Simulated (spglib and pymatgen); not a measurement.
YbGa6: a form to analyse

Space group P4/nbm, origin choice 1 (No. 125); a = 6.023 Å, b = 6.023 Å, c = 7.679 Å, α = 90.00°, β = 90.00°, γ = 90.00°

```
atom  site  symmetry       x       y       z
----  ----  --------  ------  ------  ------
Yb      2c      -42m  0.0000  0.5000  0.0000
Ga      4g       4..  0.0000  0.0000  0.1615
Ga      8m       ..m  0.1921  0.3079  0.3503
```

Q: List the strongest reflections for Cu Kα1 radiation (λ = 1.54056 Å).

A: Simulated powder pattern, Cu Kα1, λ = 1.54056 Å (kinematic, ideal powder, no thermal factors, no anomalous dispersion; the 30 strongest lines at most, above 1 %, up to 2θ = 90°):

```csv
2θ (°),I/Imax (%),hkl
11.51,9.9,(001)
23.87,7.4,(111)
29.64,4.2,(200)
31.34,37,(112)
31.89,100,(201)
35.03,13,(003)
35.28,23,(211)
37.94,14,(202)
40.89,21,(212)
41.11,44,(113)
42.41,37,(220)
44.09,7.0,(221)
46.53,7.5,(203)
49.25,9.7,(311)
52.22,9.5,(114)
53.67,23,(312)
56.14,4.8,(223)
56.83,9.3,(204)
60.54,12,(313)
61.53,6.6,(400)
62.84,5.4,(401)
64.93,8.2,(411)
68.69,9.6,(412)
69.46,17,(314)
69.77,6.3,(420)
70.53,4.4,(215)
70.99,9.8,(421)
74.01,4.5,(006)
76.70,15,(333)
89.21,7.5,(226)+(007)
```

Coordinates from mp-1104639 of the Materials Project (computed, not measured). By spglib and pymatgen, symprec 0.01 Å.
